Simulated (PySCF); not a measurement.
Gas-phase reaction: 2 SnH2F2 + SnH2 ⇌ 2 SnH3F + SnF2

Method: PySCF energies plus ideal-gas RRHO corrections (1 bar). † marks an energy on the PBE0/def2-TZVP geometry and frequencies. MP2 and CCSD(T) freeze the core. All species are closed-shell singlets. Sn: scalar-relativistic def2 core potential, no spin-orbit coupling. SnH2F2, SnH2, SnH3F: computed as isolated molecules; such fragments, hydroxides, amides, oligomers or adducts are transient or little studied in the gas. MP2 isn't extrapolated to the basis-set limit. CCSD(T) isn't extrapolated to the basis-set limit.

r2SCAN/def2-TZVP† gives ΔH°(298 K) = -128 kJ.

Task: What do MP2/def2-SVP†, CCSD(T)/def2-TZVPP†, ωB97M-V/def2-TZVP† give?

Result: MP2/def2-SVP†: -109 kJ; CCSD(T)/def2-TZVPP†: -118 kJ; ωB97M-V/def2-TZVP†: -124 kJ. For scale, ΔH°(298 K) is -128 kJ at this level, -124 kJ at ωB97M-V/def2-TZVP†, and runs from -187 to -104 kJ over the 18 levels computed.
